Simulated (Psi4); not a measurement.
Input file for Psi4: SAPT0/aug-cc-pVDZ on C3H11As (a complex).

```
memory 1800 MB

molecule dimer {
0 1
As   -0.33782335   -0.14148633   -0.37311706
H     0.04429564    0.01413480   -1.84203338
H     0.72880487   -1.20703605   -0.14915932
H     0.60853676    0.97518613    0.05119282
--
0 1
C     0.65053845   -0.83346924    4.66507300
C     0.16119509   -0.27492483    3.33162168
C    -0.68387285    0.98550589    3.49171209
H     1.25284760   -1.73332848    4.52664170
H     1.26291134   -0.10025286    5.19591506
H    -0.19025802   -1.09100939    5.31394287
H    -0.42209212   -1.03916940    2.80939381
H     1.02204711   -0.05789211    2.69218774
H    -1.03147225    1.36087228    2.52770365
H    -1.56412424    0.79017889    4.10910101
H    -0.11248399    1.78179509    3.97517166
units angstrom
symmetry c1
no_reorient
no_com
}

set {
  basis aug-cc-pVDZ
  scf_type df
  freeze_core true
}

energy('sapt0')
```

It printed:

```
[...]
==> Input File <==

--------------------------------------------------------------------------
memory 1800 MB

molecule dimer {
0 1
As   -0.33782335   -0.14148633   -0.37311706
H     0.04429564    0.01413480   -1.84203338
H     0.72880487   -1.20703605   -0.14915932
H     0.60853676    0.97518613    0.05119282
--
0 1
C     0.65053845   -0.83346924    4.66507300
C     0.16119509   -0.27492483    3.33162168
C    -0.68387285    0.98550589    3.49171209
H     1.25284760   -1.73332848    4.52664170
H     1.26291134   -0.10025286    5.19591506
H    -0.19025802   -1.09100939    5.31394287
H    -0.42209212   -1.03916940    2.80939381
H     1.02204711   -0.05789211    2.69218774
H    -1.03147225    1.36087228    2.52770365
H    -1.56412424    0.79017889    4.10910101
H    -0.11248399    1.78179509    3.97517166
units angstrom
symmetry c1
no_reorient
no_com
}

set {
  basis aug-cc-pVDZ
  scf_type df
  freeze_core true
}

energy('sapt0')
--------------------------------------------------------------------------


   => Loading Basis Set <=

    Name: AUG-CC-PVDZ
    Role: ORBITAL
    Keyword: BASIS
    atoms 1         entry AS         line  3108 file aug-cc-pvdz.gbs
    atoms 2-4, 8-15 entry H          line    40 file aug-cc-pvdz.gbs
    atoms 5-7       entry C          line   182 file aug-cc-pvdz.gbs

   => Loading Basis Set <=

    Name: AUG-CC-PVDZ
    Role: ORBITAL
    Keyword: BASIS
    atoms 1         entry AS         line  3108 file aug-cc-pvdz.gbs
    atoms 2-4, 8-15 entry H          line    40 file aug-cc-pvdz.gbs
    atoms 5-7       entry C          line   182 file aug-cc-pvdz.gbs


  //>>>>>>>>>>>>>>>>>>>>>>>>>>>>>>>>>>>//
  //              Dimer HF             //
  //<<<<<<<<<<<<<<<<<<<<<<<<<<<<<<<<<<<//

   => Libint2 <=

    Primary   basis highest AM E, G, H:  7, 6, 3
    Auxiliary basis highest AM E, G, H:  7, 7, 4
    Onebody   basis highest AM E, G, H:  -, -, -
    Solid Harmonics ordering:            Gaussian


   => Loading Basis Set <=

    Name: AUG-CC-PVDZ
    Role: ORBITAL
    Keyword: BASIS
    atoms 1         entry AS         line  3108 file aug-cc-pvdz.gbs
    atoms 2-4, 8-15 entry H          line    40 file aug-cc-pvdz.gbs
    atoms 5-7       entry C          line   182 file aug-cc-pvdz.gbs


         ---------------------------------------------------------
                                   SCF
               by Justin Turney, Rob Parrish, Andy Simmonett
                          and Daniel G. A. Smith
                              RHF Reference
                        1 Threads,   1716 MiB Core
         ---------------------------------------------------------

  ==> Geometry <==

    Molecular point group: c1
    Full point group: C1

    Geometry (in Angstrom), charge = 0, multiplicity = 1:

       Center              X                  Y                   Z               Mass
    ------------   -----------------  -----------------  -----------------  -----------------
         AS          -0.337823350000    -0.141486330000    -0.373117060000    74.921594570000
         H            0.044295640000     0.014134800000    -1.842033380000     1.007825032230
         H            0.728804870000    -1.207036050000    -0.149159320000     1.007825032230
         H            0.608536760000     0.975186130000     0.051192820000     1.007825032230
         C            0.650538450000    -0.833469240000     4.665073000000    12.000000000000
         C            0.161195090000    -0.274924830000     3.331621680000    12.000000000000
         C           -0.683872850000     0.985505890000     3.491712090000    12.000000000000
         H            1.252847600000    -1.733328480000     4.526641700000     1.007825032230
         H            1.262911340000    -0.100252860000     5.195915060000     1.007825032230
         H           -0.190258020000    -1.091009390000     5.313942870000     1.007825032230
         H           -0.422092120000    -1.039169400000     2.809393810000     1.007825032230
         H            1.022047110000    -0.057892110000     2.692187740000     1.007825032230
         H           -1.031472250000     1.360872280000     2.527703650000     1.007825032230
         H           -1.564124240000     0.790178890000     4.109101010000     1.007825032230
         H           -0.112483990000     1.781795090000     3.975171660000     1.007825032230

  Running in c1 symmetry.

  Rotational constants: A =      0.26836  B =      0.02401  C =      0.02295 [cm^-1]
  Rotational constants: A =   8045.21333  B =    719.77559  C =    687.89766 [MHz]
  Nuclear repulsion =  233.270064778043718

  Charge       = 0
  Multiplicity = 1
  Electrons    = 62
  Nalpha       = 31
  Nbeta        = 31

  ==> Algorithm <==

  SCF Algorithm Type is DF.
  DIIS enabled.
  MOM disabled.
  Fractional occupation disabled.
  Guess Type is SAD.
  Energy threshold   = 1.00e-08
  Density threshold  = 1.00e-08
  Integral threshold = 1.00e-12

  ==> Primary Basis <==

  Basis Set: AUG-CC-PVDZ
    Blend: AUG-CC-
[...]
     197A     18.515394   198A     18.658021   199A     18.773146
     200A     35.810984   201A    117.683330   202A    117.802260
     203A    117.890209   204A    619.368258

    Final Occupation by Irrep:
              A
    DOCC [    13 ]
    NA   [    13 ]
    NB   [    13 ]

  @DF-RHF Final Energy:  -118.27642301840775

   => Energetics <=

    Nuclear Repulsion Energy =             82.6016107006968952
    One-Electron Energy =                -321.4636067068806824
    Two-Electron Energy =                 120.5855729877760467
    Total Energy =                       -118.2764230184077547

Computation Completed


Properties will be evaluated at   0.000000,   0.000000,   0.000000 [a0]

Properties computed using the SCF density matrix


 Multipole Moments:

 ------------------------------------------------------------------------------------
     Multipole            Electronic (a.u.)      Nuclear  (a.u.)        Total (a.u.)
 ------------------------------------------------------------------------------------

 L = 1.  Multiply by 2.5417464519 to convert [e a0] to [Debye]
 Dipole X            :         -1.8537170            1.8605101            0.0067931
 Dipole Y            :          1.5471106           -1.5611690           -0.0140584
 Dipole Z            :       -189.1547711          189.1247319           -0.0300391
 Magnitude           :                                                    0.0338546

 ------------------------------------------------------------------------------------

  Constructing Basis Sets for SAPT...

   => Loading Basis Set <=

    Name: (AUG-CC-PVDZ AUX)
    Role: RIFIT
    Keyword: DF_BASIS_SAPT
    atoms 1         entry AS         line   830 file aug-cc-pvdz-ri.gbs
    atoms 2-4, 8-15 entry H          line    30 file aug-cc-pvdz-ri.gbs
    atoms 5-7       entry C          line   112 file aug-cc-pvdz-ri.gbs

   => Loading Basis Set <=

    Name: (AUG-CC-PVDZ AUX)
    Role: JKFIT
    Keyword: DF_BASIS_ELST
    atoms 1         entry AS         line  1158 file aug-cc-pvdz-jkfit.gbs
    atoms 2-4, 8-15 entry H          line    70 file aug-cc-pvdz-jkfit.gbs
    atoms 5-7       entry C          line   154 file aug-cc-pvdz-jkfit.gbs


  //>>>>>>>>>>>>>>>>>>>>>>>>>>>>>>>>>>>//
  //               SAPT0               //
  //<<<<<<<<<<<<<<<<<<<<<<<<<<<<<<<<<<<//



        SAPT0
    Ed Hohenstein
     6 June 2009

      Orbital Information
  --------------------------
    NSO        =       204
    NMO        =       204
    NRI        =       599
    NRI (Elst) =       804
    NOCC A     =        18
    NOCC B     =        13
    FOCC A     =         9
    FOCC B     =         3
    NVIR A     =       186
    NVIR B     =       191

    Elst10,r            =    -0.001241182730 [Eh]
    Exch10              =     0.003327279570 [Eh]
    Exch10 (S^2)        =     0.003321574952 [Eh]

    Maxiter = 50
    CPHF R converge = 1.000000E-08

    Iter     Energy [mEh]          dE [mEh]         Residual      Time [s]
       1      -0.32379479       0.323794790     2.159827e-03             0
       2      -0.39965976       0.075864968     3.190464e-04             0
       3      -0.39771171      -0.001948052     1.111506e-04             0
       4      -0.39748931      -0.000222397     2.585003e-05             0
       5      -0.39762971       0.000140406     4.703594e-06             0
       6      -0.39761896      -0.000010758     1.136053e-06             0
       7      -0.39761651      -0.000002442     2.734453e-07             0
       8      -0.39761753       0.000001019     5.489463e-08             0
       9      -0.39761741      -0.000000124     9.565275e-09             0

    CHF Iterations converged

    Maxiter = 50
    CPHF R converge = 1.000000E-08

    Iter     Energy [mEh]          dE [mEh]         Residual      Time [s]
       1      -0.49126020       0.491260198     2.529255e-03             0
       2      -0.57505736       0.083797157     4.941722e-04             0
       3      -0.57566443       0.000607075     1.425906e-04             1
       4      -0.57430816      -0.001356266     3.339923e-05             1
       5      -0.57435271       0.000044548     8.498812e-06             1
       6      -0.57441245       0.000059741     1.873583e-06             1
       7      -0.57440864      -0.000003817     5.548294e-07             1
       8      -0.57440584      -0.000002799     1.206465e-07             1
       9      -0.57440628       0.000000437     2.457908e-08             1
      10      -0.57440633       0.000000050     6.577992e-09             1

    CHF Iterations converged

    Ind20,r (A<-B)      =    -0.000397617410 [Eh]
    Ind20,r (B<-A)      =    -0.000574406325 [Eh]
    Ind20,r             =    -0.000972023735 [Eh]
    Exch-Ind20,r (A<-B) =     0.000381718847 [Eh]
    Exch-Ind20,r (B<-A) =     0.000484628007 [Eh]
    Exch-Ind20,r        =     0.000866346854 [Eh]
    Disp20              =    -0.004113043258 [Eh]
    Disp20 (SS)         =    -0.002056521629 [Eh]
    Disp20 (OS)         =    -0.002056521629 [Eh]
    Exch-Disp20         =     0.000355532558 [Eh]
    Exch-Disp20 (SS)    =     0.000233865507 [Eh]
    Exch-Disp20 (OS)    =     0.000121667051 [Eh]

    SAPT Results
  --------------------------------------------------------------------------------------------------------
    Electrostatics                 -1.24118273 [mEh]      -0.77885392 [kcal/mol]      -3.25872481 [kJ/mol]
      Elst10,r                     -1.24118273 [mEh]      -0.77885392 [kcal/mol]      -3.25872481 [kJ/mol]

    Exchange                        3.32727957 [mEh]       2.08789945 [kcal/mol]       8.73577131 [kJ/mol]
      Exch10                        3.32727957 [mEh]       2.08789945 [kcal/mol]       8.73577131 [kJ/mol]
      Exch10(S^2)                   3.32157495 [mEh]       2.08431975 [kcal/mol]       8.72079383 [kJ/mol]

    Induction                      -0.34905527 [mEh]      -0.21903549 [kcal/mol]      -0.91644449 [kJ/mol]
      Ind20,r                      -0.97202374 [mEh]      -0.60995410 [kcal/mol]      -2.55204797 [kJ/mol]
      Exch-Ind20,r                  0.86634685 [mEh]       0.54364086 [kcal/mol]       2.27459335 [kJ/mol]
      delta HF,r (2)               -0.24337839 [mEh]      -0.15272225 [kcal/mol]      -0.63898988 [kJ/mol]

    Dispersion                     -3.75751070 [mEh]      -2.35787356 [kcal/mol]      -9.86534299 [kJ/mol]
      Disp20                       -4.11304326 [mEh]      -2.58097361 [kcal/mol]     -10.79879359 [kJ/mol]
      Exch-Disp20                   0.35553256 [mEh]       0.22310005 [kcal/mol]       0.93345060 [kJ/mol]
      Disp20 (SS)                  -2.05652163 [mEh]      -1.29048681 [kcal/mol]      -5.39939679 [kJ/mol]
      Disp20 (OS)                  -2.05652163 [mEh]      -1.29048681 [kcal/mol]      -5.39939679 [kJ/mol]
      Exch-Disp20 (SS)              0.23386551 [mEh]       0.14675282 [kcal/mol]       0.61401380 [kJ/mol]
      Exch-Disp20 (OS)              0.12166705 [mEh]       0.07634723 [kcal/mol]       0.31943680 [kJ/mol]

  Total HF                          1.73704157 [mEh]       1.09001004 [kcal/mol]       4.56060201 [kJ/mol]
  Total SAPT0                      -2.02046913 [mEh]      -1.26786352 [kcal/mol]      -5.30474098 [kJ/mol]

  Special recipe for scaled SAPT0 (see Manual):
    Electrostatics sSAPT0          -1.24118273 [mEh]      -0.77885392 [kcal/mol]      -3.25872481 [kJ/mol]
    Exchange sSAPT0                 3.32727957 [mEh]       2.08789945 [kcal/mol]       8.73577131 [kJ/mol]
    Induction sSAPT0               -0.34458390 [mEh]      -0.21622966 [kcal/mol]      -0.90470489 [kJ/mol]
    Dispersion sSAPT0              -3.75567573 [mEh]      -2.35672210 [kcal/mol]      -9.86052527 [kJ/mol]
  Total sSAPT0                     -2.01416279 [mEh]      -1.26390623 [kcal/mol]      -5.28818367 [kJ/mol]
  --------------------------------------------------------------------------------------------------------



*** Psi4 exiting successfully. Buy a developer a beer!
```

The run finished.

Cost: very roughly 19 core-seconds.
